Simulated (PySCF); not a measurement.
Gas-phase reaction: 2 trisilylamine + 3 H2 = 2 N + 6 SiH4

Method: PySCF energies plus ideal-gas RRHO corrections (1 bar). † marks an energy on the PBE0/def2-TZVP geometry and frequencies; other levels use their own. CCSD(T) freezes the core. Open shells (unrestricted): N (multiplicity 4); the rest are closed-shell singlets. CCSD(T) isn't extrapolated to the basis-set limit. The harmonic model lacks anharmonicity and excited electronic states, which grow with temperature; levels with a mode under 35 cm⁻¹ are left out. Internal rotation in trisilylamine is treated as a harmonic vibration of one conformer, which makes the entropy rough.

ΔH° and ΔS° at 298 K: CCSD(T)/def2-SVP† 1066 kJ, 411 J/K; M06-2X/def2-TZVP† 1328 kJ, 411 J/K; PBE/def2-SVP 1249 kJ, 391 J/K; PBE/def2-TZVP† 1298 kJ, 411 J/K.

Q: With the heat capacities included, give log10 K (1 bar) at 500, 1000, 1400, 1800, 2500 K from CCSD(T)/def2-SVP†, M06-2X/def2-TZVP†, PBE/def2-SVP, PBE/def2-TZVP†.

A: 
| T (K) | CCSD(T)/def2-SVP† | M06-2X/def2-TZVP† | PBE/def2-SVP | PBE/def2-TZVP† |
|---|---|---|---|---|
| 500 | -90.2 | -117.6 | -110.4 | -114.5 |
| 1000 | -35.6 | -49.2 | -46.2 | -47.7 |
| 1400 | -20.3 | -30.0 | -28.2 | -28.9 |
| 1800 | -11.9 | -19.5 | -18.3 | -18.6 |
| 2500 | -3.8 | -9.3 | -8.7 | -8.7 |
